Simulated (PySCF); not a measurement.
Vertical excitations of a molecule C2H5FO2Si from TDDFT-ωB97X/def2-SVPD (PySCF), as energy in eV (oscillator strength): 4.38 (0.001), 7.30 (0.090), 8.10 (0.007), 8.51 (0.023), 8.81 (0.038), 8.89 (0.019), 9.03 (0.030), 9.05 (0.145), 9.30 (0.039), 9.35 (0.026). Lowest triplet (TDA): 3.85 eV. The structure is a stationary point at B3LYP-D3(BJ)/def2-SVP. Other conformers were not sampled.

Question: Pick the molecule that these values belong to.
A. O=CCO[SiH2]F
B. O=C[Si@H](O)CF
C. CC(=O)[Si@H](O)F
D. O=CC[Si@H](O)F

Answer: D, O=CC[Si@H](O)F
